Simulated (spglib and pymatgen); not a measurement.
```cif
data_Ca2Ni2O14P4
_chemical_formula_sum 'Ca2 Ni2 P4 O14'
_space_group_name_H-M_alt 'P-1'
_space_group_IT_number 2
_space_group_name_Hall '-P 1'
_cell_length_a 6.31303
_cell_length_b 6.55641
_cell_length_c 7.01886
_cell_angle_alpha 83.255
_cell_angle_beta 89.764
_cell_angle_gamma 68.195
loop_
_atom_site_label
_atom_site_type_symbol
_atom_site_symmetry_multiplicity
_atom_site_Wyckoff_symbol
_atom_site_fract_x
_atom_site_fract_y
_atom_site_fract_z
_atom_site_occupancy
Ca1 Ca 2 i 0.70340 0.27260 0.37580 1
Ni1 Ni 2 i 0.24840 0.12820 0.19580 1
P1 P 2 i 0.16210 0.65900 0.12100 1
P2 P 2 i 0.24670 0.21960 0.62660 1
O1 O 2 i 0.92030 0.25250 0.09000 1
O2 O 2 i 0.24340 0.81130 0.22220 1
O3 O 2 i 0.32570 0.41600 0.14440 1
O4 O 2 i 0.35740 0.37920 0.54900 1
O5 O 2 i 0.11980 0.15530 0.46920 1
O6 O 2 i 0.06710 0.34840 0.77290 1
O7 O 2 i 0.41200 0.00230 0.73860 1
```

Question: List the strongest reflections for Cu Kα radiation (λ = 1.54184 Å).

Answer: Simulated powder pattern, Cu Kα, λ = 1.54184 Å (kinematic, ideal powder, no thermal factors, no anomalous dispersion; the 30 strongest lines at most, above 1 %, up to 2θ = 90°):

| 2θ (°) | I/Imax (%) | hkl |
|---|---|---|
| 14.67 | 7.3 | (010) |
| 16.69 | 11 | (110) |
| 19.38 | 33 | (-1 0 1) |
| 25.58 | 17 | (002) |
| 27.72 | 44 | (120) |
| 27.93 | 9.5 | (012) |
| 29.12 | 19 | (1 -1 1) |
| 29.27 | 100 | (-1 0 2)+(121) |
| 29.58 | 27 | (020) |
| 29.66 | 8.3 | (112) |
| 30.42 | 51 | (102) |
| 30.53 | 52 | (200) |
| 33.79 | 17 | (0 -2 1) |
| 35.86 | 10 | (122) |
| 36.88 | 8.1 | (022) |
| 37.08 | 8.5 | (2 2 -1) |
| 41.12 | 8.6 | (202) |
| 41.22 | 9.6 | (-1 0 3) |
| 41.63 | 10 | (130) |
| 42.10 | 12 | (2 -1 1) |
| 42.14 | 8.8 | (131) |
| 43.95 | 10 | (-1 2 2) |
| 44.05 | 7.7 | (230) |
| 44.30 | 7.7 | (-1 1 3) |
| 44.34 | 7.8 | (2 2 -2) |
| 47.85 | 8.0 | (-3 0 1) |
| 50.91 | 7.4 | (2 -2 0) |
| 50.97 | 7.8 | (1 2 -3) |
| 56.63 | 7.6 | (332) |
| 57.73 | 9.2 | (024) |

Coordinates from mp-1042016 of the Materials Project (computed, not measured). (spglib and pymatgen; tolerance 0.01 Å.)
